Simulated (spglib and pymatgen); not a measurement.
Space group R-3m, hexagonal axes (No. 166); a = b = 4.296 Å, c = 43.800 Å, α = β = 90.00°, γ = 120.00°

```csv
atom,site,symmetry,x,y,z
Cd,3a,-3m,0.0000,0.0000,0.0000
Cd,3b,-3m,0.0000,0.0000,0.5000
I,6c,3m,0.0000,0.0000,0.2058
I,6c,3m,0.0000,0.0000,0.3724
```

Problem. Which reflections appear in the electron diffraction pattern down [010]?

Solution. one of each Friedel pair, out to 0.54 1/Å (kinematic intensities, thin crystal, no double diffraction; above 0.5 % of the strongest):

```tsv
hkl	g (1/Å)	d (Å)	I (%)
006	0.137	7.300	62
101	0.270	3.707	7.0
0 0 12	0.274	3.650	50
104	0.284	3.522	2.8
1 0 -5	0.292	3.424	96
107	0.313	3.198	98
1 0 -8	0.325	3.077	47
1 0 10	0.353	2.835	75
1 0 -11	0.368	2.718	15
0 0 18	0.411	2.433	1.8
1 0 -14	0.418	2.394	72
1 0 16	0.454	2.205	47
1 0 -17	0.472	2.118	39
1 0 19	0.510	1.960	46
1 0 -20	0.530	1.887	6.7
2 0 -1	0.538	1.858	2.4
```

The structure is the DFT-relaxed one (GGA, GGA+U or r2SCAN) of Materials Project entry mp-568233. Worked out with spglib and pymatgen to 0.01 Å.
